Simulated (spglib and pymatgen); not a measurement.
Simulated powder pattern, Cu Kα1, λ = 1.54056 Å (kinematic, ideal powder, no thermal factors, no anomalous dispersion; the 14 strongest lines at most, above 1 %, up to 2θ = 90°):

| 2θ (°) | I/Imax (%) |
|---|---|
| 13.05 | 13 |
| 18.08 | 100 |
| 19.10 | 37 |
| 21.43 | 43 |
| 23.23 | 91 |
| 25.76 | 42 |
| 26.07 | 26 |
| 28.86 | 14 |
| 29.28 | 70 |
| 30.25 | 28 |
| 36.64 | 14 |
| 38.75 | 13 |
| 39.00 | 14 |
| 40.54 | 13 |

Task: Which structure gives this pattern?
A. CsMoPO6, Fddd, origin choice 1 (No. 70), a = 11.1982 Å, b = 12.9852 Å, c = 16.3534 Å, α = β = γ = 90.00°
B. CsMo2P3O13, P2/c (No. 13), a = 7.8403 Å, b = 8.6319 Å, c = 9.1665 Å, α = γ = 90.00°, β = 100.78°
C. CsMoN3O11, C2 (No. 5), a = 12.9414 Å, b = 8.2851 Å, c = 9.9766 Å, α = γ = 90.00°, β = 114.44°
D. Cs2Te(MoO4)3, P6₃ (No. 173), a = b = 7.5096 Å, c = 12.6411 Å, α = β = 90.00°, γ = 120.00°

Result: C, CsMoN3O11, C2 (No. 5), a = 12.9414 Å, b = 8.2851 Å, c = 9.9766 Å, α = γ = 90.00°, β = 114.44°

Other candidates: Cs2Te(MoO4)3, DFT-relaxed, Materials Project mp-562767; CsMoPO6, DFT-relaxed, Materials Project mp-18527; CsMo2P3O13, DFT-relaxed, Materials Project mp-559919.

Coordinates from mp-1200253 of the Materials Project (computed, not measured). By spglib and pymatgen, symprec 0.01 Å.
